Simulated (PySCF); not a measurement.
Si(F)2(Br)(Me) (CH3BrF2Si), SMILES C[Si](F)(F)Br. Atoms are numbered in the order given.

```xyz
8

C     -1.5803    -1.6151     0.0000
Si     0.0689    -0.8044     0.0000
F      0.9274    -1.2500     1.2896
F      0.9274    -1.2500    -1.2896
Br    -0.0686     1.3947     0.0000
H     -2.1557    -1.3255     0.8922
H     -2.1557    -1.3255    -0.8922
H     -1.4627    -2.7105     0.0000
```
Charge 0, spin multiplicity 1.

Geometry optimised at r2SCAN-D4/def2-SVP.

All values below come from B3LYP/pcSseg-1 run with PySCF.

GIAO shieldings, no solvent; atoms alike by connectivity are averaged. δ = σ(ref) − σ: ¹³C against TMS (σ = 181.3 ppm); ²⁹Si against TMS (σ = 338.7 ppm); ¹⁹F against CFCl3 (σ = 161.7 ppm); ¹H against TMS (σ = 31.68 ppm), references at their B3LYP-D3(BJ)/def2-TZVP geometries, non-relativistic (without spin–orbit terms, shifts of atoms bonded to Cl or Br come out too high).

| nucleus | atoms | count | δ (ppm) |
|---|---|---|---|
| ¹³C | C1 | 1 | 3.6 |
| ²⁹Si | Si2 | 1 | 1.2 |
| ¹⁹F | F3, F4 | 2 | -126.8 |
| ¹H | H6, H7, H8 | 3 | 0.93 |
